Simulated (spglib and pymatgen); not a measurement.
**CuTe2Cl structure problem**

```yaml
crystal:
  lattice:
    - [8.18898, 0.00000, 0.00000]
    - [0.00000, 5.08911, 0.00000]
    - [-5.52651, 0.00000, 10.98914]
  atoms:
    - { symbol: Cu, position: [0.17154, 0.13242, 0.74976] }
    - { symbol: Cu, position: [0.82846, 0.86758, 0.25024] }
    - { symbol: Cu, position: [0.82846, 0.63242, 0.75024] }
    - { symbol: Cu, position: [0.17154, 0.36758, 0.24976] }
    - { symbol: Te, position: [0.41588, 0.79082, 0.85593] }
    - { symbol: Te, position: [0.58412, 0.20918, 0.14407] }
    - { symbol: Te, position: [0.58412, 0.29082, 0.64407] }
    - { symbol: Te, position: [0.41588, 0.70918, 0.35593] }
    - { symbol: Te, position: [0.73031, 0.97480, 0.85947] }
    - { symbol: Te, position: [0.26969, 0.02520, 0.14053] }
    - { symbol: Te, position: [0.26969, 0.47480, 0.64053] }
    - { symbol: Te, position: [0.73031, 0.52520, 0.35947] }
    - { symbol: Cl, position: [0.91477, 0.88856, 0.62723] }
    - { symbol: Cl, position: [0.08523, 0.11144, 0.37277] }
    - { symbol: Cl, position: [0.08523, 0.38856, 0.87277] }
    - { symbol: Cl, position: [0.91477, 0.61144, 0.12723] }
```

### Question
Give it as an XYZ file.

### Answer

```xyz
16
Lattice="8.1890 0.0000 0.0000 0.0000 5.0891 0.0000 -5.5265 0.0000 10.9891" Properties=species:S:1:pos:R:3 pbc="T T T"
Cu    -2.7388     0.6739     8.2392
Cu     5.4013     4.4152     2.7499
Cu     2.6380     3.2185     8.2445
Cu     0.0244     1.8707     2.7446
Te    -1.3247     4.0246     9.4059
Te     3.9871     1.0645     1.5832
Te     1.2239     1.4800     7.0778
Te     1.4386     3.6091     3.9114
Te     1.2306     4.9609     9.4448
Te     1.4318     0.1282     1.5443
Te    -1.3314     2.4163     7.0389
Te     3.9939     2.6728     3.9503
Cl     4.0246     4.5220     6.8927
Cl    -1.3622     0.5671     4.0964
Cl    -4.1254     1.9774     9.5910
Cl     6.7879     3.1117     1.3981
```

Structure: Materials Project mp-30971, relaxed with DFT. By spglib and pymatgen, symprec 0.01 Å.
